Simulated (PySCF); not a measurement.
CF3I. Atoms are numbered in the order given.

```xyz
5

F     -1.0783    -0.6225    -1.6548
C      0.0000     0.0000    -1.2011
F      1.0783    -0.6225    -1.6548
F      0.0000     1.2451    -1.6548
I      0.0000     0.0000     0.9790
```
Charge 0, spin multiplicity 1.

The structure is a stationary point at r2SCAN-D4/def2-SVP. The def2 effective core potentials stand for the cores of I; spin–orbit coupling is left out.

These are r2SCAN/def2-TZVP run with PySCF values and carry that method's errors.

Isolated molecule, no solvent.

The total energy is -635.46751 hartree and the point group is C3v. The highest occupied level is -7.30 eV. The lowest empty level is -2.71 eV, the orbital gap is 4.59 eV and the dipole moment comes out as 0.44 D. The quadrupole, principal values (traceless, Buckingham form, about the centre of nuclear charge) is -1.55, -1.55, 3.09 D·Å and the mean static polarisability comes out as 44.7 bohr³ (6.62 Å³). The polarisability, principal values is 37.6, 37.6, 58.9 bohr³.
